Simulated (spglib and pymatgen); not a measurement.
Film: Ag, P6₃/mmc (No. 194), a = b = 2.9223 Å, c = 4.7017 Å, α = β = 90.00°, γ = 120.00°.

Substrate: Ge, Fd-3m, origin choice 1 (No. 227), a = b = c = 5.6749 Å, α = β = γ = 90.00°; face (110).

**Question.** How well do low-index faces of Ag match Ge (110)? Give a small common cell within about 3 % in length and 1 % in angle.

**Answer.** Several could match; the one computed here: lattice matching after Zur and McGill, cells up to 250 Å², about 3 % in length and 1 % in angle, strain as put on the film; geometry alone, chemistry at the interface ignored.

```json
[
 {"film face": "(001)", "film meshes": "16", "substrate meshes": "5", "area (Å²)": "113.9", "side 1 (Å)": "5.67", "side 2 (Å)": "20.06", "angle (°)": "90.0", "strain 1 (%)": "-2.9", "strain 2 (%)": "-0.9"},
 {"film face": "(100)", "film meshes": "10", "substrate meshes": "6", "area (Å²)": "136.6", "side 1 (Å)": "5.67", "side 2 (Å)": "24.08", "angle (°)": "90.0", "strain 1 (%)": "-2.9", "strain 2 (%)": "+2.4"},
 {"film face": "(110)", "film meshes": "6", "substrate meshes": "6", "area (Å²)": "136.6", "side 1 (Å)": "9.83", "side 2 (Å)": "13.90", "angle (°)": "90.0", "strain 1 (%)": "-2.9", "strain 2 (%)": "-1.4"},
 {"film face": "(101)", "film meshes": "7", "substrate meshes": "5", "area (Å²)": "113.9", "side 1 (Å)": "5.67", "side 2 (Å)": "20.06", "angle (°)": "90.0", "strain 1 (%)": "+2.5", "strain 2 (%)": "+1.7"}
]
```

Ge: The structure is the DFT-relaxed one (GGA, GGA+U or r2SCAN) of Materials Project entry mp-32.

Coordinates from mp-10597 of the Materials Project (computed, not measured). Analysis: spglib and pymatgen, 0.01 Å.
